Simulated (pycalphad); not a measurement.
## Phase fractions of Al-85.7Zn (at.%)

Computed with pycalphad from the COST 507 light-alloy database (1999), at 1 atm. The data set is of 1999 and partly superseded. Amounts are mole fractions of atoms. Kinetics are ignored, which matters at the lower temperatures.

```
T (K)  liquid  hcp (Zn)    fcc
-----  ------  --------  -----
700     1.000         -      -
650         -       [?]    [?]
600         -     0.642  0.358
550         -       [?]    [?]
500         -     0.853  0.147
450         -     0.854  0.146
400         -     0.855  0.145
350         -     0.856  0.144
```

Question: Fill in the missing entries.

Answer: 
- 650, hcp (Zn): 0.622
- 650, fcc: 0.378
- 550, hcp (Zn): 0.849
- 550, fcc: 0.151
